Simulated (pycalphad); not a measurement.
An equivalent pycalphad script:

```python
from pycalphad import Database, equilibrium, calculate, variables as v
import numpy as np
db = Database('COST507.tdb')
comps = ['MG', 'CU', 'ZN', 'VA']
phases = ['BCC_B2', 'CUMG2', 'CUZN_GAMMA', 'FCC_A1', 'HCP_A3', 'HCP_ZN', 'LAVES_C14', 'LAVES_C15', 'LAVES_C36', 'LIQUID', 'MG2ZN11', 'MG2ZN3', 'MG7ZN3', 'MGZN', 'MGZN2']
eq = equilibrium(db, comps, phases, {v.X('CU'): 0.0139, v.X('ZN'): 0.0968, v.T: np.arange(1050, 349, -20), v.P: 101325, v.N: 1}, output=['HM', 'SM'])
```

All values are pycalphad results on the COST 507 light-alloy database (1999) (1 atm), not direct measurements. The data set is of 1999 and partly superseded. Amounts are mole fractions of atoms. Diffusion is slow at the low end, where real alloys seldom reach equilibrium.

Results at three of the temperatures:

```
T = 850.00 K, P = 101325 Pa, N = 1 mol of atoms
G = -41248 J/mol, H = 21287 J/mol, S = 73.57 J/(mol K)  (SER reference)
chemical potentials (J/mol): Mg -37044, Cu -86873, Zn -73319
phase             fraction      x(Mg)      x(Cu)      x(Zn)
LIQUID              1.0000     0.8893     0.0139     0.0968
```

```
T = 670.00 K, P = 101325 Pa, N = 1 mol of atoms
G = -29350 J/mol, H = 9384 J/mol, S = 57.81 J/(mol K)  (SER reference)
chemical potentials (J/mol): Mg -26481, Cu -67946, Zn -50160
phase             fraction      x(Mg)      x(Cu)      x(Zn)
HCP_A3              0.7426     0.9767   1.66e-05     0.0233
LIQUID              0.1903     0.7433     0.0172     0.2395
LAVES_C36           0.0671     0.3361     0.1582     0.5057
```

```
T = 530.00 K, P = 101325 Pa, N = 1 mol of atoms
G = -21963 J/mol, H = 3970 J/mol, S = 48.93 J/(mol K)  (SER reference)
chemical potentials (J/mol): Mg -19258, Cu -63348, Zn -40867
phase             fraction      x(Mg)      x(Cu)      x(Zn)
HCP_A3              0.8221     0.9861   4.11e-07     0.0139
MGZN                0.1312     0.4800     0.0606     0.4594
LAVES_C36           0.0467     0.3341     0.1275     0.5384
```

Changes of the phase set, refined by bisection:

```
T (K)                   phases above                 phases below
-------  ---------------------------  ---------------------------
829.5                         LIQUID              HCP_A3 + LIQUID
693.2                HCP_A3 + LIQUID  HCP_A3 + LAVES_C15 + LIQUID
678.2    HCP_A3 + LAVES_C15 + LIQUID  HCP_A3 + LAVES_C36 + LIQUID
641 ± 1  HCP_A3 + LAVES_C36 + LIQUID    HCP_A3 + LAVES_C36 + MGZN
```

Database names, with the compositions (at.%) that they take in these runs: LAVES_C15: Zn 44 Mg 34 Cu 23; LAVES_C36: Zn 51-54 Mg 33 Cu 12-16; MGZN: Mg 48 Zn 46 Cu 6. HCP_A3 is hcp.
